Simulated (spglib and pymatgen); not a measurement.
Sm2CoTe2(SO7)2: triclinic, a = 5.3717 Å, b = 8.0247 Å, c = 8.2977 Å, α = 64.34°, β = 72.91°, γ = 86.20°.

Problem. Give the spacings of the planes (1 -1 0) and (1 1 -1) and the angle between them.

Solution. d(1 -1 0) = 4.324 Å, d(1 1 -1) = 2.966 Å, angle between normals 76.2°; both lie in the zone [112].

Problem. Give the spacings of the planes (2 -1 -1) and (013) and the angle between them.

Solution. d(2 -1 -1) = 2.242 Å, d(013) = 2.626 Å, angle between normals 121.5°; both lie in the zone [-1 -3 1].

Problem. Give the spacings of the planes (032) and (2 -1 2) and the angle between them.

Solution. d(032) = 2.580 Å, d(2 -1 2) = 2.174 Å, angle between normals 100.9°; both lie in the zone [4 2 -3].

Structure: Materials Project mp-1190452, relaxed with DFT. Analysis: spglib and pymatgen, 0.01 Å.
